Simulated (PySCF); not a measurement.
Gas-phase reaction: SnH3Cl + SnHCl = SnCl2 + SnH4

Method: PySCF energies plus ideal-gas RRHO corrections (1 bar). † marks an energy on the PBE0/def2-TZVP geometry and frequencies; other levels use their own. MP2 freezes the core. All species are closed-shell singlets. Sn: scalar-relativistic def2 core potential, no spin-orbit coupling. SnH3Cl, SnHCl: computed as isolated molecules; such fragments, hydroxides, amides, oligomers or adducts are transient or little studied in the gas. MP2 isn't extrapolated to the basis-set limit.

```tsv
level	ΔH°(298 K), kJ
BLYP/def2-TZVP†	-71
HF/def2-TZVP†	-51
MP2/def2-SVP†	-63
PBE/def2-SVP	(withheld)
PBE0/def2-QZVP†	-66
PBE0/def2-TZVP	(withheld)
LDA/def2-TZVP†	(withheld)
ωB97M-V/def2-TZVP†	-64
ωB97X-V/def2-TZVP†	(withheld)
```

Question: Fill in the missing entries.

Answer: 
- PBE/def2-SVP, ΔH°(298 K), kJ: -73
- PBE0/def2-TZVP, ΔH°(298 K), kJ: -66
- LDA/def2-TZVP†, ΔH°(298 K), kJ: -77
- ωB97X-V/def2-TZVP†, ΔH°(298 K), kJ: -63
